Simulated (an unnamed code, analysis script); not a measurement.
## Integrating the holding field of a free-standing triangular Ti monolayer, spacing 2.603 Å

For a free-standing triangular Ti monolayer, spacing 2.603 Å, rebuild E(M) from the holding fields alone, and find where a free run should settle.

Method: PBE, PAW set soft_1, in the unnamed code.

## 1. Set-up

The cell holds 1 atom: 1 Ti. Cell: a = 2.603 Å, b = 2.603 Å, c = 14.000 Å, α = 90.0°, β = 90.0°, γ = 120.0°. An idealised lattice of chosen spacing, in vacuum. Vacuum lies along c.

## 2. One of the runs

File input.yaml:

```yaml
crystal:
  lattice:
    - [2.603, 0.0, 0.0]
    - [-1.3015, 2.254264, 0.0]
    - [0.0, 0.0, 14.0]
  atoms:
    - { symbol: Ti, position: [0.0, 0.0, 0.5], spin: 0.227 }
magnetization:
  spin_polarized: true
  initial_magnetization: 0.227
  spin_locking: { lock_magnetization: hard }
kpoints:
  mp_grid: { grid: [24, 24, 1] }
hamiltonian:
  xc: pbe
  pseudopotentials: { kind: paw, paw: { folder: soft_1 } }
scf:
  occupations: { method: fermi_dirac, width: 0.1 }
  max_iter: 120
  convergence: { dr2_threshold: 1.0e-08 }
  lower_state_search: "off"
basis:
  ecutwfc: 420.0
```

Command:

```console
$ dft run input.yaml --threads 1 --pin off --max-ram 2560MiB --backend cpu --events-out ev --progress --plain --runs-dir out
```

Numbers of over 12 decimals in the logs are rounded to 6 here.

The log of the run:

```text
Engine: dft, aarch64-unknown-linux-gnu
Pseudopotentials: kind: paw
Pseudopotential: Ti, paw, valence charge 12, recommended cutoff 420 eV (normal), soft_1/Ti.paw
Functional definition: PBE
  parameter kappa = 0.804
  parameter beta = 0.066725
  exchange = pbe_x(kappa = kappa, mu = beta*pi^2/3)
  correlation = pbe_c(beta = beta)
Crystal: 1 atoms, lattice volume = 82.150 Å³
[...]
E_nonlocal   = 62.814683
  E_hartree    = 2251.273639
  E_xc         = -115.554824
  E_vxc        = -144.624716  (∫ρ·V_xc dr)
  E_paw        = -1043.862604  (= ΣΔE_a)
  E_vpaw       = -176.788727  (= ΣTr[D̂ρ^β])
  E_aug_tail   = -0.000081  (compensation charges beyond the density's cutoff)
  E_ewald      = 912.165626
  E_smearing   = -0.079164  (= −TS)
  E_closure    = -0.000000  (closes the sum)
  Σ components = -2497.799559   (vs F -2497.799559, Δ=0.00e0)
[key lines of the parts left out:]
SCF converged after 11 iterations
Magnetization: 0.2270 μB (6.1135 up, 5.8865 down)
Free energy (F): -2497.799559 eV
Fermi energy:    -0.690379 (↑ -0.684038, ↓ -0.696720) eV
```

Wall time 5.5 s (1 thread of Arm Neoverse V2, shared host); peak memory 0.39 GiB.

## 3. The table

The runs differ in the fixed total moment M alone. Energies count from a run without spin. The field is B = (E_F↑ − E_F↓)/2μB.

| M (μB a cell) | E (meV a cell) | B (T) |
| --- | --- | --- |
| 0.227 | 0.57 | 110 |
| 0.455 | 3.73 | 401 |
| 0.682 | 12.03 | 907 |
| 0.909 | 29.43 | 1831 |
| 1.136 | 60.59 | 2836 |
| 1.364 | 102.20 | 3431 |
| 1.591 | 150.77 | 3980 |
| 1.818 | 207.48 | 4675 |
| 2.045 | ? | 5499 |
| 2.273 | 353.26 | 6547 |
| 2.5 | 450.27 | 8491 |

Wanted: E at M = 2.045 μB.

## 4. The relation

Moving δN electrons from the down to the up channel costs (E_F↑ − E_F↓) δN and raises M by 2 μB δN, so dE/dM = (E_F↑ − E_F↓)/2μB = B, and one tesla is 0.05788 meV per μB. Between neighbours the trapezoid rule gives ΔE ≈ ½ (B₁ + B₂) ΔM × 0.05788:

| from M | to M | ΔE by the rule (meV) | ΔE of the runs (meV) |
| --- | --- | --- | --- |
| 0.227 | 0.455 | 3.37 | 3.16 |
| 0.455 | 0.682 | 8.60 | 8.30 |
| 0.682 | 0.909 | 17.99 | 17.40 |
| 0.909 | 1.136 | 30.66 | 31.17 |
| 1.136 | 1.364 | 41.35 | 41.61 |
| 1.364 | 1.591 | 48.69 | 48.57 |
| 1.591 | 1.818 | 56.86 | 56.71 |
| 1.818 | 2.045 | 66.84 | ? |
| 2.045 | 2.273 | 79.49 | ? |
| 2.273 | 2.5 | 98.80 | 97.02 |

So E(2.045) ≈ 207.48 + ½ × (4675 + 5499) × 0.227 × 0.05788 = 274.3 meV.

## 5. Results

- predicted energy: 274 meV
- computed energy: 274 meV

**Reading.** The rule predicts 274.3 meV, and the run gave 274.2 meV; the trapezoid rule takes B as linear between the points. The field is positive throughout, so E rises with M over the whole range and no moment in it is held without a field. Only parallel starts were used; spin–orbit coupling and spin fluctuations are left out. Energies are free energies at a smearing of 0.1 eV, and with partly filled levels differences shift, at times strongly, as the smearing goes to zero. The cell was taken as built, with atoms unrelaxed. In doubt: the program's search for lower states was switched off, so a lower magnetic state than those reached may exist.

[Logs and program files are shortened in this print: banners, set-up blocks, solver, clock and traceback lines can be left out without a mark of their own.]

[Logs are printed without paths, hosts, clocks, repeated set-up lines and the standing remarks that a program may print on its own settings, such as how far it seeks lower states.]

[Hosts, paths, dates, database ids (printed as entryN), source tags and the programs' standing remarks are cut or masked in the printed files.]
